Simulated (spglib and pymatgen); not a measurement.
Simulated powder pattern, Co Kα, λ = 1.79026 Å (kinematic, ideal powder, no thermal factors, no anomalous dispersion; the 14 strongest lines at most, above 1 %, up to 2θ = 90°):

```tsv
2θ (°)	I/Imax (%)
8.94	80
15.53	40
18.34	88
23.40	24
27.86	34
29.35	81
32.90	100
37.75	34
40.03	39
41.19	37
42.86	38
43.14	25
43.64	31
46.09	42
```

Pick the candidate that matches the pattern.
A) Cu2H3ClO3, P2₁/c (No. 14), a = 6.1799 Å, b = 6.8435 Å, c = 10.1489 Å, α = γ = 90.00°, β = 116.88°
B) Cu9Se4(Cl3O7)2, C2/m (No. 12), a = 15.3254 Å, b = 6.3223 Å, c = 13.2903 Å, α = γ = 90.00°, β = 120.18°
C) BaCu(SeO3)2, P2₁/c (No. 14), a = 5.2840 Å, b = 13.2586 Å, c = 8.9080 Å, α = γ = 90.00°, β = 90.14°
D) K4Cu4Cl10O, C2/c (No. 15), a = 14.6631 Å, b = 14.8872 Å, c = 8.9124 Å, α = γ = 90.00°, β = 104.03°

B, Cu9Se4(Cl3O7)2, C2/m (No. 12), a = 15.3254 Å, b = 6.3223 Å, c = 13.2903 Å, α = γ = 90.00°, β = 120.18°

Other candidates: Cu2H3ClO3, DFT-relaxed, Materials Project mp-1181662; BaCu(SeO3)2, DFT-relaxed, Materials Project mp-555570; K4Cu4Cl10O, DFT-relaxed, Materials Project mp-561512.

Structure: Materials Project mp-558647, relaxed with DFT. Analysis: spglib and pymatgen, 0.01 Å.
